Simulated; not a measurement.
The J_ij computed for free-standing triangular Cr monolayer, spacing 3.072 A.

Computed with an electronic-structure code: PBE; plane-wave spin-polarised DFT, collinear, PAW, exchange couplings from one run's states; PAW set soft_1. Settings: cutoff 420 eV, 16×8×1 k-mesh, Fermi-Dirac occupations, smearing width 0.1 eV, search for lower states off, 24×12×1 mesh for the sums, bands up to c21, rigid moments, PAW set soft 1, starting moments 4.2 -4.2 μB. The program's warnings: stability check not made. Functional: PBE. The state is antiferromagnetic and need not be the lowest. Couplings at rigid moments, which can miss size and sign. The program's own search for lower states was off in the run that this rests on.

Table of the J_ij, nearest shells first. Convention: E = -sum over ordered pairs i != j of J_ij e_i.e_j, unit vectors, each pair twice; J > 0 favours parallel moments.

```csv
from,to,distance (Å),count,J_ij (meV)
Cr1,Cr,3.07,4,-40.3
Cr2,Cr,3.07,2,-1.83
Cr1,Cr,5.32,4,2.38
Cr2,Cr,5.32,2,4.02
```

In doubt: couplings from runs with rigid moments are approximate, which bears on exchange couplings and what follows from them.

Q: What does this show?

The strongest coupling is negative, which favours opposed moments, and the two atoms that it joins are opposed in this run. The largest J_ij, -40.3 meV, joins Cr and Cr at 3.07 Å; values above a tenth of it reach out to 3.07 Å.

Wall times in the study that this comes from, which may hold more runs than are used here (PBE, spin-polarised, Cr, cutoff 420 eV), all on 4 threads of Arm Neoverse V1, shared host:

| run | atoms | k-mesh | runs | wall time |
| --- | --- | --- | --- | --- |
| SCF | 1 | 16×16×1 | 1 | 2.2 s |
| SCF | 2 | 16×8×1 | 1 | 5.5 s |
| SCF, exchange couplings and bands, from a saved state | 2 | 16×8×1 | 14 | 13 s to 3.5 min each |
| SCF and magnetic anisotropy, from a saved state | 2 | 16×8×1 | 1 | 84 s |
| SCF, exchange couplings and bands, from a saved state | 1 | 16×16×1 | 1 | 5.3 s |
| SCF, exchange couplings and bands, from a saved state (altered settings) | 2 | 16×8×1 | 1 | 26 s |

Each time is that of one step. Some steps read the files of earlier runs, which need not all be listed here.

[Logs and program files are shortened in this print: banners, set-up blocks, solver, clock and traceback lines can be left out without a mark of their own.]

[Logs are printed without paths, hosts, clocks, repeated set-up lines and the standing remarks that a program may print on its own settings, such as how far it seeks lower states.]

[Hosts, paths, dates, database ids (printed as entryN), source tags and the programs' standing remarks are cut or masked in the printed files.]

[Where a cell is said to come from a database of computed structures, the database is the Materials Project.]
